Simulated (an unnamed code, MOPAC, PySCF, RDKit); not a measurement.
Complex: AsH3 (SMILES [AsH3]) (first 4 atoms) with CH3Br (SMILES CBr); geometry from B3LYP-D3(BJ)/def2-TZVP.
(charge 0, multiplicity 1):
```xyz
9

As    -0.1620     0.1763    -0.3154
H     -1.2008    -0.9181    -0.5151
H      0.9645    -0.8307    -0.1322
H      0.0980     0.2975    -1.8149
C     -0.9192     1.0379     3.4766
Br    -0.7589    -0.9028     3.2658
H     -0.7540     1.4808     2.5005
H     -0.1647     1.3525     4.1890
H     -1.9182     1.2451     3.8436
```

Counterpoise-corrected where a basis set is named; no monomer relaxation. RDKit's UFF carries no charges.

Rows in 6-31G* carry no dispersion term and start afresh at each structure (6-31G* with six Cartesian d functions); the Pople sets are all-electron and without relativity. The state reached by AM1 isn't checked.

Programs: unnamed code; MOPAC for AM1 (differences of heats of formation); PySCF for 6-31G* rows, the dispersion terms; RDKit for the force fields. Each number belongs to the level named beside it.

Problem. One of these levels gives -1.85 kcal/mol for the interaction energy. Which one is it?
(A) UFF
(B) r2SCAN-D3(BJ)/def2-TZVPPD
(C) AM1
(D) HF/6-31G*

Solution. B, r2SCAN-D3(BJ)/def2-TZVPPD. The others give -0.64 (UFF), -1.14 (AM1), 0.45 (HF/6-31G*)
